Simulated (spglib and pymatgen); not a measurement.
## La(ReSi)2 in Imma

```cif
data_La4Re8Si8
_chemical_formula_sum 'La4 Si8 Re8'
_space_group_name_H-M_alt 'Imma'
_space_group_IT_number 74
_space_group_name_Hall '-I 2b 2'
_cell_length_a 4.15534
_cell_length_b 4.25654
_cell_length_c 20.99652
_cell_angle_alpha 90.000
_cell_angle_beta 90.000
_cell_angle_gamma 90.000
loop_
_atom_site_label
_atom_site_type_symbol
_atom_site_symmetry_multiplicity
_atom_site_Wyckoff_symbol
_atom_site_fract_x
_atom_site_fract_y
_atom_site_fract_z
_atom_site_occupancy
La1 La 4 e 0.00000 0.25000 0.16276 1
Si1 Si 4 e 0.00000 0.25000 0.72132 1
Si2 Si 4 e 0.00000 0.25000 0.60291 1
Re1 Re 4 e 0.00000 0.25000 0.46185 1
Re2 Re 4 e 0.00000 0.75000 0.03538 1
```

**Question.** Describe the stacking of atomic layers parallel to (100) and the surface mesh of an ideal cut.

**Answer.** Surface mesh 4.257 Å × 20.997 Å, angle 90.0°, area 89.37 Å². The stacking repeats (up to a lateral shift) every 2.078 Å. Layers (atoms within 0.1 Å grouped), per mesh:

| layer | height (Å) | atoms | gap to next (Å) |
|---|---|---|---|
| 1 | 0.00 | La2 Re4 Si4 | 2.08 |

Coordinates from mp-612861 of the Materials Project (computed, not measured). (spglib and pymatgen; tolerance 0.01 Å.)
